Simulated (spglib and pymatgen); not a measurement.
```yaml
crystal:
  lattice:
    - [2.01124, -6.95617, 0.00000]
    - [2.01124, 6.95617, 0.00000]
    - [0.00000, 0.00000, 13.86111]
  atoms:
    - { symbol: Rb, position: [0.10663, 0.89337, 0.25000] }
    - { symbol: Rb, position: [0.89337, 0.10663, 0.75000] }
    - { symbol: Gd, position: [0.36595, 0.63405, 0.43874] }
    - { symbol: Gd, position: [0.63405, 0.36595, 0.56126] }
    - { symbol: Gd, position: [0.63405, 0.36595, 0.93874] }
    - { symbol: Gd, position: [0.36595, 0.63405, 0.06126] }
    - { symbol: Cu, position: [0.16555, 0.83445, 0.75000] }
    - { symbol: Cu, position: [0.83445, 0.16555, 0.25000] }
    - { symbol: S, position: [0.00000, 0.00000, 0.50000] }
    - { symbol: S, position: [0.00000, 0.00000, 0.00000] }
    - { symbol: S, position: [0.74078, 0.25922, 0.10962] }
    - { symbol: S, position: [0.25922, 0.74078, 0.89038] }
    - { symbol: S, position: [0.25922, 0.74078, 0.60962] }
    - { symbol: S, position: [0.74078, 0.25922, 0.39038] }
    - { symbol: S, position: [0.57660, 0.42340, 0.75000] }
    - { symbol: S, position: [0.42340, 0.57660, 0.25000] }
```

Question: Give the reciprocal lattice vectors (with 2π) and the volume of the Brillouin zone.

Answer: rows in 1/Å:
```
 1.5620  -0.4516   0.0000
 1.5620   0.4516   0.0000
 0.0000   0.0000   0.4533
```

Zone volume 0.6396 Å⁻³.

Question: How many irreducible k-points remain of a Γ-centred 12×12×4 mesh, with time reversal?

Answer: 129 of 576.

Structure: Materials Project mp-12322, relaxed with DFT. Analysis: spglib and pymatgen, 0.01 Å.
